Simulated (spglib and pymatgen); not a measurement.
Space group P2₁/c (No. 14); a = 10.250 Å, b = 9.134 Å, c = 14.387 Å, α = 90.00°, β = 90.42°, γ = 90.00°

| atom | site | symmetry | x | y | z |
|---|---|---|---|---|---|
| Cs | 4e | 1 | 0.4927 | 0.0583 | 0.1670 |
| Eu | 4e | 1 | 0.0030 | 0.5277 | 0.3196 |
| Eu | 4e | 1 | 0.2441 | 0.5737 | 0.0067 |
| I | 4e | 1 | 0.2115 | 0.3408 | 0.1833 |
| I | 4e | 1 | 0.7803 | 0.3133 | 0.2158 |
| I | 4e | 1 | 0.4625 | 0.1751 | 0.4253 |
| I | 4e | 1 | 0.0429 | 0.1622 | 0.4015 |
| I | 4e | 1 | 0.2069 | 0.9539 | 0.0035 |

Primitive lattice vectors (Å):
```
10.2498   0.0000   0.0000
 0.0000   9.1338   0.0000
-0.1057   0.0000  14.3864
```

Problem. Compute the reciprocal basis b1, b2, b3 (a_i·b_j = 2π δ_ij).

Solution. rows in 1/Å:
```
0.6130  0.0000  0.0045
0.0000  0.6879  0.0000
0.0000  0.0000  0.4367
```

Zone volume 0.1842 Å⁻³.

Problem. Reduce the Γ-centred 6×6×4 Monkhorst–Pack mesh by symmetry and time reversal: how many points are left?

Solution. 56 of 144.

The structure is the DFT-relaxed one (GGA, GGA+U or r2SCAN) of Materials Project entry mp-29613. (spglib and pymatgen; tolerance 0.01 Å.)
